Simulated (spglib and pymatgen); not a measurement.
CoAuO₂ in R-3m

Space group R-3m, hexagonal axes (No. 166); a = b = 2.885 Å, c = 18.263 Å, α = β = 90.00°, γ = 120.00°

| atom | site | symmetry | x | y | z |
|---|---|---|---|---|---|
| Co | 3b | -3m | 0.0000 | 0.0000 | 0.5000 |
| Au | 3a | -3m | 0.0000 | 0.0000 | 0.0000 |
| O | 6c | 3m | 0.0000 | 0.0000 | 0.1146 |

Task: Decompose the zone-centre vibrations into irreducible representations and say which are IR or Raman active.

Result: Point group -3m, 4 atoms in the primitive cell, 12 modes. Γ = A1g + Eg + 3A2u + 3Eu. Acoustic: A2u + Eu. IR active: 2A2u + 2Eu. Raman active: A1g + Eg. Silent: none. (Labels as in phonopy's character tables, standard setting.)

Structure: Materials Project mp-997161, relaxed with DFT. By spglib and pymatgen, symprec 0.01 Å.
